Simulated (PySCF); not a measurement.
Excitations are Tamm–Dancoff values on a coarser integration grid. The basis has no diffuse functions, so Rydberg states are missing or too high.

**CH5BO2S (charge 0, multiplicity 1)**

These are M06-2X/def2-TZVP (PySCF) values and carry that method's errors. In this run the bonds changed from the drawn structure BS(C)(=O)=O.

```json
{
 "HOMO": "-8.79 eV",
 "dipole_moment": "3.00 D",
 "LUMO": "0.00 eV",
 "HOMO–LUMO gap": "8.79 eV",
 "S1 excitation (TDA)": "5.75 eV",
 "S1 oscillator strength": "0.050",
 "brightest of the four lowest singlets (TDA)": "5.75 eV",
 "T1 excitation (TDA)": "4.83 eV",
 "S1–T1 gap (TDA)": "0.92 eV",
 "vertical ionisation energy (Delta-SCF)": "9.82 eV",
 "total_energy": "-16724.07 eV",
 "cost": "around 13 core-minutes (rough)"
}
```

Bonded distances (Å): B1–O4 1.362, B1–H6 1.187, B1–H7 1.191, S2–C3 1.787, S2–O4 1.670, S2–O5 1.457, C3–H8 1.088, C3–H9 1.088, C3–H10 1.088. Bond angles (°): O4–B1–H6 116.4, O4–B1–H7 119.9, H6–B1–H7 123.7, C3–S2–O4 92.3, C3–S2–O5 105.9, O4–S2–O5 107.6, S2–C3–H8 107.2, S2–C3–H9 106.7, S2–C3–H10 109.5, H8–C3–H9 110.9, H8–C3–H10 111.5, H9–C3–H10 110.9, B1–O4–S2 118.2.
Charge 0, spin multiplicity 1.
